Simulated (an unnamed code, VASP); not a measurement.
# YCoIBrCl2 (1T-CoBrI under 2H-YCl2, AA') in two plane-wave programs

One calculation is typed for both programs; each brings its own data sets and cutoff. How far apart do they land? The structure shown is the end of the unnamed-code relaxation below.

Main program and level: unnamed code; plane waves, with VASP 6.6.1 beside it; single point at PBE with D3(BJ).

### 1. Starting point

The cell holds 6 atoms: 1 I, 1 Co, 1 Br, 2 Cl and 1 Y. Cell: a = 3.714 Å, b = 3.714 Å, c = 50.011 Å, α = 90.0°, β = 90.0°, γ = 120.0°. Vacuum lies along c.

### 2. The unnamed code: relaxation, PBE with D3(BJ)

The unnamed code runs on its default PAW (the set named soft_2) files.

This run makes the geometry at which the two programs are then compared.

Contents of input.yaml:

```yaml
crystal:
  lattice:
    - [3.7125205, 0.0, 0.0]
    - [-1.85626025, 3.2151370651, 0.0]
    - [0.0, 0.0, 50.0109717379]
  atoms:
    - { symbol: I, position: [0.6666666667, 0.3333333333, 0.4049111484] }
    - { symbol: Co, position: [0.0, 0.0, 0.4351159258], spin: 3.0 }
    - { symbol: Br, position: [0.3333333333, 0.6666666667, 0.4581522469] }
    - { symbol: Cl, position: [0.0, 0.0, 0.5211384256] }
    - { symbol: "Y", position: [0.3333333333, 0.6666666667, 0.5581136386], spin: 1.0 }
    - { symbol: Cl, position: [0.0, 0.0, 0.5950888516] }
  periodic: [true, true, false]
magnetization:
  spin_polarized: true
kpoints:
  mp_grid: { grid: [12, 12, 1] }
hamiltonian:
  xc: pbe
  dispersion: d3bj
scf:
  occupations: { method: fermi_dirac, width: 0.05 }
  convergence: { dr2_threshold: 1.0e-09 }
relax:
  f_tol: 0.004
  max_steps: 90
  cell: {}
output:
  write_potential: true
  write_density: true
  volumetric_format: npy
```

Run with:

```console
$ dft run input.yaml --threads 4 --pin off --max-ram 12288MiB --backend cpu --events-out ev --progress --plain --runs-dir out
```

Numbers of over 12 decimals in the logs are rounded to 6 here.

Output:

```text
Warning: relax.cell: scf.convergence.dr2_threshold = 1e-9 eV is looser than the 1.57613513588e-10 eV advised for a relaxation that steers and ends on the stress (1e-10 eV for each atom of the cell: 6, times the square of relax.cell.stress_2d_tol = 0.05 N/m over 19.5 Å (the atoms' height at the walk's start and 5 Å past either face), 2.563e-2 GPa, over a crystal's default 0.05). What an SCF threshold leaves in a stress goes as its square root, and in the free energy as the threshold itself, and one threshold admits the most on a small cell: [figures from the program's tests cut] Set scf.convergence.dr2_threshold to 1.57613513588e-10 eV or tighter. [rest of the remark cut]
Engine: dft, x86_64-unknown-linux-gnu
Pseudopotentials: kind: paw
Pseudopotential: I, paw, valence charge 17, recommended cutoff 420 eV (normal), I.paw
Pseudopotential: Co, paw, valence charge 17, recommended cutoff 420 eV (normal), Co.paw
Pseudopotential: Br, paw, valence charge 7, recommended cutoff 420 eV (normal), Br.paw
Pseudopotential: Cl, paw, valence charge 7, recommended cutoff 420 eV (normal), Cl.paw
Pseudopotential: Y, paw, valence charge 11, recommended cutoff 420 eV (normal), Y.paw
Functional definition: PBE
  parameter kappa = 0.804
  parameter beta = 0.066725
  exchange = pbe_x(kappa = kappa, mu = beta*pi^2/3)
  correlation = pbe_c(beta = beta)
Crystal: 6 atoms, lattice volume = 596.944 Å³
Basis set: ecut = 420 eV, 11699 PW (Γ), exchange–correlation on 50×50×720 points (8 copies of the dense FFT grid, shifted against one another)
Bands: 42, of which v1, the nominal top of the filled ones, is band 33 counted from 1 (32 counted from 0)
Symmetry: 6 space group operations
Space group: P3m1 (ITA 156), of the structure as read, at distance tolerance 8.4e-5 Å
Magnetic group: BNS 156.49 (UNI 1279), of the structure as read, at distance tolerance 8.4e-5 Å
k-points: 19 of 144 (time reversal used)
Non-local potential: I, projectors of the file, l = 0: 2, l = 1: 2, l = 2: 2, l = 3: 2
Non-local potential: Co, projectors of the file, l = 0: 3, l = 1: 2, l = 2: 3, l = 3: 1
Non-local potential: Br, projectors of the file, l = 0: 2, l = 1: 2, l = 2: 2
Non-local potential: Cl, projectors of the file, l = 0: 2, l = 1: 2, l = 2: 2
Non-local potential: Y, projectors of the file, l = 0: 3, l = 1: 2, l = 2: 2, l = 3: 1
PAW form: soft (Blöchl's): semilocal exchange-correlation on the pseudo side does not see the compensation charge
PAW one-centre angular grid: I, 590 points (default); XC on 64 Gauss nodes
PAW one-centre angular grid: Co, 590 points (default); XC on 64 Gauss nodes
PAW one-centre angular grid: Br, 110 points (default); XC on 64 Gauss nodes
PAW one-centre angular grid: Cl, 110 points (default); XC on 64 Gauss nodes
PAW one-centre angular grid: Y, 590 points (default); XC on 64 Gauss nodes
Starting moments: Σ|m| = 4 μB on 2 of 6 sites
Initial wavefunctions: pseudopotential atomic-orbital guess
Functional: x = pbe(κ = 0.804, μ = 0.219515), c = pbe(β = 0.066725)
iter 1 solved again at ethr=1.88e-3 eV; its pass at ethr=3.10e-3 eV (dr2=1.24e0 eV) is discarded
SCF iter   1: F=—  HF=-21435.893844 eV  |F-HF|=—  |Δ(HF+E_count)|=         —  Δρ=1.07e-2 (↑6.71e-3 ↓1.07e-2)  dr2=1.25e0  dr2_m=1.97e-1  M=3.853 μB ∫|m|=3.871 μB  β_m=0.30  ethr=1.88e-3  ⟨swp⟩=1.3  Hψ=14574  notcnv=0
Mixer restart at iter 1: flushing history
preconditioner: auto → LDOS  [metal: Δε(μ)=0.028 eV  Ē_g=9.412 eV  σ=0.050 eV  W_gap=0.14  n_scr=30 (ndim 8)  ℏωp=9.6 eV  f_vac=0.733  D(μ)=6.68/eV (n_scr^D=22)]
spin=Collinear: LDOS preconditioning applied to the charge; magnetization (m = ρ↑ − ρ↓) channel mixes plain (no charge-response kernel on spin).
SCF iter   2: F=—  HF=-21436.403248 eV  |F-HF|=—  |Δ(HF+E_count)|=   5.09e-1  Δρ=7.35e-3 (↑5.31e-3 ↓7.35e-3)  dr2=4.40e-1  dr2_m=1.40e-1  M=3.857 μB ∫|m|=3.876 μB  β_m=0.49  ethr=1.88e-3  ⟨swp⟩=3.9  Hψ=2803  notcnv=0
SCF iter   3: F=—  HF=-21437.126711 eV  |F-HF|=—  |Δ(HF+E_count)|=   7.23e-1  Δρ=5.76e-3 (↑5.76e-3 ↓3.83e-3)  dr2=1.24e-1  dr2_m=1.04e-1  M=3.708 μB ∫|m|=3.743 μB  β_m=0.74  ethr=6.67e-4  ⟨swp⟩=4.1  Hψ=4108  notcnv=0  defer=69
SCF iter   4: F=—  HF=-21437.433798 eV  |F-HF|=—  |Δ(HF+E_count)|=         —  Δρ=1.69e-2 (↑1.23e-2 ↓1.69e-2)  dr2=2.29e-1  dr2_m=1.14e0  M=2.707 μB ∫|m|=2.833 μB  β_m=0.74  ethr=1.88e-4  ⟨swp⟩=3.7  Hψ=3346  notcnv=0  defer=72
[...]
basis re-selected at this cell: Δ(F+E_penalty+E_count) = -1.410e-5 eV, ΔP = +0.000 N/m vs the last step (what re-selecting the basis moved, of the pressure what is left beyond the Pulay correction that the steps carried, after the strain that the cell walked since its last selection, with what the two solves' SCF thresholds leave and, on support functions, any second-order correction that the steps lacked; it is no m [...]
WARN: The output density's exchange-correlation potential varies sharply where the density is thin. Do not read a vacuum level from v_tot or v_xc, or from such a field of the output density. On a cell that repeats whose density bears no net charge and no dipole along the vacuum's axis use v_es (v_loc + v_h of the components); under efield.dipole_correction with no amplitude use v_es + v_field, which holds any externa [...]
an SCF from ferrimagnetic starting moments (0.00, -3.00, 0.00, 0.00, 1.00, 0.00 Bohr magnetons, atom by atom) was not made, so that it is not known whether that order lies lower: the deck asks for what bars it, or types moments that do (magnetization.spin_polarized, in the input reference, names some of the keys), or the run goes by scf.lower_state_search: light, the default, which as a rule tries one only behind a c [...]
SCF converged after 7 iterations
an eigenvalue changed by more than its tolerance at an iteration that met the thresholds in force, so the SCF went on 2 times, its first undamped step at iteration 6: the last check found none over its tolerance
Magnetization: 2.0032 μB (34.0016 up, 31.9984 down)
Absolute magnetization: 2.1208 μB (∫|ρ↑−ρ↓|, with the PAW one-centre terms)
Spin contamination: 0.0575 ħ² per cell (⟨S²⟩ above its minimum at these occupations)
Per-site moments (μB) at R_I (Å): [(-0.00739359, 1.072408), (0.983297, 1.044690), (0.029894, 1.044690), (0.027289, 1.124215), (0.319809, 1.124215), (0.025238, 1.133153)]
Free energy (F): -21437.723962 eV
Harris-Foulkes:  -21437.723962 eV  (|F-HF|=3.06e-10)
Internal energy: -21437.695701 eV  (E = F + TS)
E sigma→0 (E₀):  -21437.709832 eV
Entropy (-TS):   -0.028261 eV (-4.710 meV/atom)
Fermi energy:    -4.283922 eV
--- Per-component energies (eV) ---
  E_band       = -1745.946952
  E_kinetic    = 1403.308448
  E_local      = -293986.345340  (includes V_loc(G=0)·N_el)
  E_nonlocal   = 550.813950
  E_hartree    = 146069.074650
  E_xc         = -938.330881
  E_vxc        = -879.557014  (∫ρ·V_xc dr)
  E_paw        = -12727.464233  (= ΣΔE_a)
  E_vpaw       = -972.318235  (= ΣTr[D̂ρ^β])
  E_aug_tail   = 0.000264  (compensation charges beyond the density's cutoff)
  E_ewald      = 138192.711918
  E_disp       = -1.464476  (pairwise vdW)
  E_smearing   = -0.028261  (= −TS)
  E_closure    = -0.000000  (closes the sum)
  Σ components = -21437.723962   (vs F -21437.723962, Δ=0.00e0)
--- Forces (eV/Å), atoms counted from 1 ---
  atom   1  I      0.00000000     0.00000000    -0.00018619
  atom   2  Co    -0.00000000     0.00000000     0.00069533
  atom   3  Br     0.00000000    -0.00000000     0.00061005
  atom   4  Cl     0.00000000    -0.00000000    -0.00223066
  atom   5  Y      0.00000000    -0.00000000     0.00195217
  atom   6  Cl     0.00000000    -0.00000000    -0.00084468
  max |Σ_I F_I| component: 3.97e-6 eV/Å
--- 2D stress c σ (N/m, compression-positive) ---
       -0.000009      -0.000000      -0.000000
        0.000000      -0.000009      -0.000000
       -0.000000      -0.000000      -0.000000
  P = ½ c Tr σ = -0.0000 N/m
--- Band table (eV; the first three rows and the last of 38) ---
  k-point 0 ↑: bands = [... 29 lower, -5.6740, -5.6740, -5.3049, -4.1193, -3.7009, -3.7009, -2.7688, -2.7217, ... 5 higher]
  k-point 1 ↑: bands = [... 29 lower, -5.6039, -5.4394, -5.1754, -4.2169, -3.9921, -3.7757, -2.6998, -2.6474, ... 5 higher]
  k-point 2 ↑: bands = [... 29 lower, -5.6260, -5.2337, -5.0605, -4.5334, -4.4260, -3.9298, -2.5391, -2.4160, ... 5 higher]
  k-point 18 ↓: bands = [... 29 lower, -4.9492, -4.6881, -4.6075, -3.4247, -3.1033, -3.0587, -1.5008, -0.8526, ... 5 higher]
  the weakly bound empty levels are not read free of the cell's end (no_gap_told)
--- Relaxed structure (7 steps of the walk, 7 accepted, 1 SCFs on fresh bases) ---
  F+E_penalty+E_count = -21437.72396221 eV   max|allowed force component| = 2.230e-3 eV/Å   (the final SCF, on the basis selected at the relaxed cell)
  cell:  # Å, volume = 597.3687 Å³
    - [3.713841, 0, 0]
    - [-1.856920, 3.216280, 0]
    - [0, 0, 50.0109717379]
  atoms:
    - { symbol: I, position: [0.666667, 0.333333, 0.405022] }
    - { symbol: Co, position: [-1.2683724108487116e-17, -1.850371707924007e-17, 0.434418] }
    - { symbol: Br, position: [0.333333, 0.666667, 0.461367] }
    - { symbol: Cl, position: [-1.1224891253732407e-17, -1.8503717079240046e-17, 0.523367] }
    - { symbol: Y, position: [0.333333, 0.666667, 0.557005] }
    - { symbol: Cl, position: [-1.4204129935139117e-17, -1.8503717079240046e-17, 0.591341] }
```

Run time: 3.1 min. Hardware: 4 threads of Intel Xeon Platinum 8488C (Sapphire Rapids), shared host; peak memory 1.6 GiB.

(Part 1 of 2 ends here.)

[Lines on the potential files, build, host, timing and source positions are cut from VASP's logs without a mark.]

[Logs are printed without paths, hosts, clocks, repeated set-up lines and the standing remarks that a program may print on its own settings, such as how far it seeks lower states.]

[Hosts, paths, dates, database ids (printed as entryN), source tags and the programs' standing remarks are cut or masked in the printed files.]
